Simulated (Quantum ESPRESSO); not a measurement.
# Voltage at the next charge: Pt(111), 4 layers, one monolayer of S on fcc sites against an electrode

**Set-up.** Quantum ESPRESSO 7.5, PBE, GBRV ultrasoft; ESM with bc3, a metal electrode 6.87 Å above the top atoms; cell area 6.654 Å²; ions fixed. V is the potential energy of an electron at the electrode over the slab's Fermi level, divided by e, so that it equals the work function at zero charge; positive charge removes electrons.

| charge (e a cell) | V (V) |
| --- | --- |
| 0 | 4.518 |
| 0.01 | 6.074 |
| 0.02 | 7.637 |

To predict: What is V at a charge of 0.0399 e, and what capacitance do the rows imply?

**Fit.** The last two rows give dV/dq = (7.637 − 6.074)/(0.02 − 0.01) = 156.3 V/e, so C = 1602/(6.654 × 156.3) = 1.54 µF/cm², an effective gap of 8.854/1.54 = 5.75 Å. At constant C, V = 7.637 + 156.3 × 0.0199 = 10.75 V.

**The withheld run.** V = 10.768 V; the estimate misses by −0.02 V, 0.7 % of the step. Over the three intervals C goes 1.55, 1.54 and 1.53 µF/cm².

**Limits.** Vacuum fills the gap; a dielectric or electrolyte would change C. The slab is thin.

Wall times in the study that this comes from, which may hold more runs than are used here (Quantum ESPRESSO's pw.x, SCF, PBE, Pt4S, 5 atoms, k-mesh 12×12×1, cutoff 40 Ry): 4 runs, 68 to 83 s each, on 4 MPI ranks of Arm Neoverse V2, shared host.
